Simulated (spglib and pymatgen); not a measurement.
An unreduced description of a crystal follows.

```
CELL_PARAMETERS angstrom
     -6.03811     0.00000     0.00000
      6.86770    -5.77310    -5.75828
      0.00000    -5.77310     0.00000
ATOMIC_POSITIONS crystal
  Bi 0.95094 0.02084 0.43944
  Bi 0.97262 0.44204 0.97936
  Bi 0.45094 0.52084 0.40056
  Bi 0.47262 0.94204 0.01824
  F  0.38733 0.09623 0.16073
  F  0.88733 0.59623 0.52849
  F  0.03623 0.86665 0.89031
  F  0.53623 0.36665 0.25807
  O  0.42073 0.72103 0.97232
  O  0.50283 0.74185 0.44648
  O  0.00283 0.24185 0.95150
  O  0.92073 0.22103 0.46730
```

**Question.** Determine the space group and list the independent atoms.

**Answer.** Monoclinic, point group 2/m, Pearson symbol mP12; the primitive cell holds 12 atoms. Sites, in one of the equivalent choices of origin:

Space group P2₁/c (No. 14); a = 6.038 Å, b = 5.773 Å, c = 5.818 Å, α = γ = 90.00°, β = 98.20°

| atom | site | symmetry | x | y | z |
|---|---|---|---|---|---|
| Bi | 4e | 1 | 0.6998 | 0.4806 | 0.2894 |
| O | 4e | 1 | 0.4694 | 0.2525 | 0.4896 |
| F | 4e | 1 | 0.0608 | 0.6839 | 0.3648 |

Coordinates from mp-753478 of the Materials Project (computed, not measured). (spglib and pymatgen; tolerance 0.01 Å.)
